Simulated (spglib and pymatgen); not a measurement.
RbMnBr3: a form to analyse

The cell below is in an arbitrary setting: basis, origin, orientation and order of atoms are not standard.

```yaml
crystal:
  lattice:
    - [3.75389, -6.50192, 6.47950]
    - [-11.26166, 6.50192, 6.47950]
    - [-11.26166, 6.50192, 0.00000]
  atoms:
    - { symbol: Br, position: [0.01355, 0.71174, 0.21855] }
    - { symbol: Br, position: [0.52019, 0.70511, 0.06073] }
    - { symbol: Br, position: [0.52019, 0.20511, 0.23182] }
    - { symbol: Br, position: [0.02683, 0.19847, 0.07401] }
    - { symbol: Br, position: [0.02683, 0.69847, 0.73846] }
    - { symbol: Br, position: [0.01355, 0.21174, 0.55410] }
    - { symbol: Mn, position: [0.52019, 0.95511, 0.64628] }
    - { symbol: Mn, position: [0.52019, 0.45511, 0.14628] }
    - { symbol: Rb, position: [0.52019, 0.70511, 0.56295] }
    - { symbol: Rb, position: [0.52019, 0.20511, 0.72961] }
```

What is the symmetry of this crystal? Give space group, standard cell and sites.

Hexagonal, point group 6/mmm, Pearson symbol hP10; the primitive cell holds 10 atoms. Sites, in one of the equivalent choices of origin:

Space group P6₃/mmc (No. 194); a = b = 7.5078 Å, c = 6.4795 Å, α = β = 90.00°, γ = 120.00°

```tsv
atom	site	symmetry	x	y	z
Rb	2d	-6m2	0.6667	0.3333	0.2500
Mn	2a	-3m.	0.0000	0.0000	0.0000
Br	6h	mm2	0.1645	0.3289	0.2500
```

Structure: Materials Project mp-29763, relaxed with DFT. Worked out with spglib and pymatgen to 0.01 Å.
